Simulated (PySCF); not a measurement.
Mg(Br)(SH) (BrHMgS), SMILES [Br][Mg][SH].

The structure is a stationary point at B3LYP-D3(BJ)/def2-TZVP. The values are those of a single conformer.

Method: TDDFT-PBE0/def2-SVPD in PySCF.

Vertical excitations. The molecule is in vacuum. State labels are in the subgroup Cs.

| state | symmetry | energy (eV) | λ (nm) | f | main pairs |
|---|---|---|---|---|---|
| S1 | A" | 4.48 | 276 | 0.033 | HOMO→LUMO 99 % |
| S2 | A' | 5.46 | 227 | 0.036 | HOMO−1→LUMO 98 % |
| S3 | A" | 5.47 | 227 | 0.046 | HOMO−2→LUMO 99 % |
| S4 | A" | 5.49 | 226 | 0.000 | HOMO→LUMO+1 98 % |
| S5 | A' | 5.76 | 215 | 0.077 | HOMO−3→LUMO 60 %, HOMO→LUMO+2 38 % |
| S6 | A" | 6.34 | 196 | 0.013 | HOMO→LUMO+3 84 % |
| S7 | A' | 6.35 | 195 | 0.298 | HOMO→LUMO+2 50 %, HOMO−3→LUMO 28 %, HOMO−1→LUMO+1 9 % |
| S8 | A" | 6.49 | 191 | 0.000 | HOMO−2→LUMO+1 99 % |
| S9 | A' | 6.59 | 188 | 0.047 | HOMO−1→LUMO+1 66 %, HOMO−2→LUMO+2 17 % |
| S10 | A' | 6.71 | 185 | 0.092 | HOMO−3→LUMO+1 81 % |
| T1 | A" | 4.19 | 296 | 0 | HOMO→LUMO 97 % |
| T2 | A' | 5.11 | 242 | 0 | HOMO−3→LUMO 85 % |
| T3 | A" | 5.22 | 238 | 0 | HOMO−2→LUMO 97 % |
| T4 | A' | 5.22 | 238 | 0 | HOMO−1→LUMO 94 % |
Triplets are in the Tamm–Dancoff approximation, which puts them higher than full response would, so one can lie above its singlet here.
